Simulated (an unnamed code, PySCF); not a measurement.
System: NO$_{3}$, net charge -1, singlet state. It need not be the lowest isomer of its formula. Whether it binds its extra electron was not tested at this geometry. 
Structure (B3LYP-D3(BJ)/def2-TZVP (unnamed code) minimum search):
```
O
N 1 1.3588
O 2 1.2128 1 116.32
O 1 1.3837 2 118.35 3 0.00
```
Charge -1, spin multiplicity 1.

Total electronic energies in hartree. Correlated levels leave the core frozen unless marked. No spin-orbit coupling. Non-relativistic. CBS(X,Y): correlation extrapolated as X^-3; Hartree-Fock from the larger set. [CCSD(T)-MP2]/basis is that difference in the basis named.

The Hartree-Fock reference is unstable (checked in the largest basis), which strains HF and MP2. The T1 diagnostic of CCSD in the largest basis is 0.037, which is high, so the coupled-cluster rows are less sure than usual.

| level | program | energy (Eh) |
|---|---|---|
| HF/STO-3G | unnamed code | -274.95094 |
| RI-HF/cc-pVQZ | unnamed code | -278.94225 |
| PBE/def2-TZVPD | PySCF | -280.15401 |
| revPBE/def2-TZVPD | unnamed code | -280.35326 |
| BP86-D4/def2-TZVPD | PySCF + dftd4 | -280.44507 |
| r2SCAN-D4/def2-TZVPD | unnamed code + dftd4 | -280.28009 |
| B3LYP/def2-TZVPD | unnamed code | -280.40658 |
| PBE0/6-31G* | unnamed code | -279.95898 |
| PBE0-D4/def2-TZVPD | unnamed code + dftd4 | -280.10826 |
| PBE0/def2-TZVP | unnamed code | -280.09776 |
| PBE0/def2-TZVPD | unnamed code | -280.10650 |
| BHLYP-D3(BJ)/def2-TZVPD | unnamed code + dftd3 | -280.23324 |
| TPSSh/def2-TZVPD | PySCF | -280.40810 |
| PW6B95-D3(BJ)/def2-TZVPD | PySCF + dftd3 | -280.70786 |
| MN15-D3(BJ)/def2-TZVPD | PySCF + dftd3 | -280.11815 |
| wB97X-V/def2-TZVPD | unnamed code | -280.30373 |
| B2GP-PLYP/def2-TZVPD | unnamed code | -280.17094 |
| RI-MP2/aug-cc-pVTZ | unnamed code | -279.89016 |
| SCS-MP2/STO-3G | unnamed code | -275.14489 |
| SCS-MP2/cc-pwCVTZ | unnamed code | -279.83668 |
| CCSD/STO-3G | unnamed code | -275.17238 |
| CCSD(T)/cc-pVTZ | unnamed code | -279.88701 |
| RI-MP2/CBS(aug-cc-pVTZ,aug-cc-pVQZ)+[CCSD(T)-MP2]/aug-cc-pVTZ | unnamed code | -280.0532 |

Totals of different functionals don't rank their quality; only differences between species are comparable.
